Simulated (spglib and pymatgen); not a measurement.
Space group P6/mmm (No. 191); a = b = 5.1011 Å, c = 7.8390 Å, α = β = 90.00°, γ = 120.00°

| atom | site | symmetry | x | y | z |
|---|---|---|---|---|---|
| Mg | 1a | 6/mmm | 0.0000 | 0.0000 | 0.0000 |
| Ni | 6i | 2mm | 0.5000 | 0.5000 | 0.2492 |
| Ge | 2c | -6m2 | 0.3333 | 0.6667 | 0.0000 |
| Ge | 2d | -6m2 | 0.3333 | 0.6667 | 0.5000 |
| Ge | 2e | 6mm | 0.0000 | 0.0000 | 0.3395 |

Problem. Compute the powder pattern for Cu Kα1 radiation (λ = 1.54056 Å).

Solution. Simulated powder pattern, Cu Kα1, λ = 1.54056 Å (kinematic, ideal powder, no thermal factors, no anomalous dispersion; the 30 strongest lines at most, above 1 %, up to 2θ = 90°):

```csv
2θ (°),I/Imax (%),hkl
11.28,4.6,(0001)
20.08,16,(1 0 -1 0)
22.67,6.3,(0002)
23.09,6.2,(1 0 -1 1)
30.46,3.5,(1 0 -1 2)
34.29,3.5,(0003)
35.16,42,(1 1 -2 0)
37.03,1.8,(1 1 -2 1)
40.06,15,(1 0 -1 3)
40.82,40,(2 0 -2 0)
42.24,64,(1 1 -2 2)
46.29,20,(0004)
47.19,100,(2 0 -2 2)
49.93,8.0,(1 1 -2 3)
50.93,29,(1 0 -1 4)
54.34,5.6,(2 0 -2 3)
54.95,2.0,(2 1 -3 0)
59.43,1.7,(1 1 -2 4)
63.08,7.6,(3 0 -3 0)
63.40,3.0,(2 0 -2 4)
66.39,6.6,(2 1 -3 3)
67.94,15,(3 0 -3 2)
73.80,2.4,(3 0 -3 3)
74.32,27,(2 2 -4 0)
74.61,18,(2 1 -3 4)
82.97,20,(1 1 -2 6)
84.46,1.5,(2 2 -4 3)
86.47,6.0,(2 0 -2 6)
87.95,3.0,(3 1 -4 3)
88.45,3.6,(4 0 -4 0)
```

Structure: Materials Project mp-1104779, relaxed with DFT. By spglib and pymatgen, symprec 0.01 Å.
